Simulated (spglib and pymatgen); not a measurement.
## Pd₃S: a form to analyse

The cell below is in an arbitrary setting: basis, origin, orientation and order of atoms are not standard.

```
CELL_PARAMETERS angstrom
     -7.36871     0.00000     0.00000
      3.68436    -2.67524     0.00000
      0.00000    -5.35048     6.41634
ATOMIC_POSITIONS crystal
  Pd 0.18009 0.47107 0.29621
  Pd 0.56957 0.47107 0.29621
  Pd 0.47073 0.66287 0.54621
  Pd 0.97073 0.66287 0.04621
  Pd 0.76137 0.85467 0.79621
  Pd 0.37189 0.85467 0.79621
  S  0.02904 0.77949 0.29621
  S  0.91242 0.54625 0.79621
```

Q: Find the space group, the conventional cell and the occupied Wyckoff positions.

A: Orthorhombic, point group mmm, Pearson symbol oS16; the primitive cell holds 8 atoms. Sites, in one of the equivalent choices of origin:

Space group Cmcm (No. 63); a = 7.3687 Å, b = 5.3505 Å, c = 6.4163 Å, α = β = γ = 90.00°

```
atom  site  symmetry       x       y       z
----  ----  --------  ------  ------  ------
Pd      8g       ..m  0.1947  0.1541  0.2500
Pd      4b     2/m..  0.0000  0.5000  0.0000
S       4c       m2m  0.0000  0.1917  0.7500
```

Structure: Materials Project mp-558378, relaxed with DFT. (spglib and pymatgen; tolerance 0.01 Å.)
